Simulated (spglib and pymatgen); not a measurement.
```cif
data_Cu16In4Sc4
_chemical_formula_sum 'Sc4 In4 Cu16'
_space_group_name_H-M_alt 'F-43m'
_space_group_IT_number 216
_space_group_name_Hall 'F -4 2 3'
_cell_length_a 7.01202
_cell_length_b 7.01202
_cell_length_c 7.01202
_cell_angle_alpha 90.000
_cell_angle_beta 90.000
_cell_angle_gamma 90.000
loop_
_atom_site_label
_atom_site_type_symbol
_atom_site_symmetry_multiplicity
_atom_site_Wyckoff_symbol
_atom_site_fract_x
_atom_site_fract_y
_atom_site_fract_z
_atom_site_occupancy
Sc1 Sc 4 a 0.00000 0.00000 0.00000 1
In1 In 4 d 0.75000 0.75000 0.75000 1
Cu1 Cu 16 e 0.12515 0.12515 0.37485 1
```

Q: How many optical modes are there at Γ, of which symmetry, and which show in IR and Raman spectra?

A: Point group -43m, 6 atoms in the primitive cell, 18 modes. Γ = A1 + E + T1 + 4T2. Acoustic: T2. IR active: 3T2. Raman active: A1 + E + 3T2. Silent: T1. (Labels as in phonopy's character tables, standard setting.)

Q: Can this crystal be polar, piezoelectric or chiral, and how many independent tensor components has it?

A: Point group: -43m
Centre of inversion: no
Chiral (Sohncke) group: no
Spontaneous polarisation: forbidden
Dielectric tensor: 1 independent; non-zero ε11, ε22, ε33
Piezoelectric tensor: 1 independent; non-zero d14, d25, d36
Elastic tensor: 3 independent; non-zero C11, C12, C13, C22, C23, C33, C44, C55, C66

(Cartesian frame: a along x, b in the xy plane; Voigt indices.)

Coordinates from mp-13240 of the Materials Project (computed, not measured). (spglib and pymatgen; tolerance 0.01 Å.)
